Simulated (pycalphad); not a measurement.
All values are pycalphad results on the COST 507 light-alloy database (1999) (1 atm), not direct measurements. The database dates from 1999; later assessments differ in places, in temperatures and in the compounds included. The system is extrapolated from its subsystems; higher-order compounds may be missing. Amounts are mole fractions of atoms.

### Question
Give the equilibrium state of Mg-0.3Li-0.85Cu-6.71Al (at.%) at 675 K.

### Answer
HCP_A3, fraction 0.955, with 0.31 Li, <0.01 Cu, 5.0 Al at.%; QPHASE, fraction 0.045, with no Li, 18.8 Cu, 43.8 Al at.%.

### Question
Give the equilibrium state of Mg-0.3Li-0.85Cu-6.71Al (at.%) at 700 K.

### Answer
```
T = 700.00 K, P = 101325 Pa, N = 1 mol of atoms
G = -29261 J/mol, H = 10884 J/mol, S = 57.35 J/(mol K)  (SER reference)
chemical potentials (J/mol): Mg -28313, Li -66551, Cu -73434, Al -35017
phase             fraction      x(Mg)      x(Li)      x(Cu)      x(Al)
HCP_A3              0.9714     0.9387     0.0031   1.01e-05     0.0582
LAVES_C36           0.0286     0.3338       none     0.2969     0.3693
```

Database names, with the compositions (at.%) that they take in these runs: LAVES_C36: Al 36 Mg 33 Cu 30; QPHASE: Al 44 Mg 37 Cu 19. HCP_A3 is hcp. An entry "none" or "no" means that the model of the phase leaves that element out.
